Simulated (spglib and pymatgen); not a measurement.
## CaSb$_{2}$ in P2₁/m

Space group P2₁/m (No. 11); a = 4.697 Å, b = 4.271 Å, c = 9.001 Å, α = γ = 90.00°, β = 103.03°

```tsv
atom	site	symmetry	x	y	z
Ca	2e	m	0.4093	0.2500	0.2878
Sb	2e	m	0.8004	0.2500	0.0195
Sb	2e	m	0.0500	0.2500	0.6170
```

### Question
Decompose the zone-centre vibrations into irreducible representations and say which are IR or Raman active.

### Answer
Point group 2/m, 6 atoms in the primitive cell, 18 modes. Γ = 6Ag + 3Bg + 3Au + 6Bu. Acoustic: Au + 2Bu. IR active: 2Au + 4Bu. Raman active: 6Ag + 3Bg. Silent: none. (Labels as in phonopy's character tables, standard setting.)

The structure is the DFT-relaxed one (GGA, GGA+U or r2SCAN) of Materials Project entry mp-7493. Analysis: spglib and pymatgen, 0.01 Å.
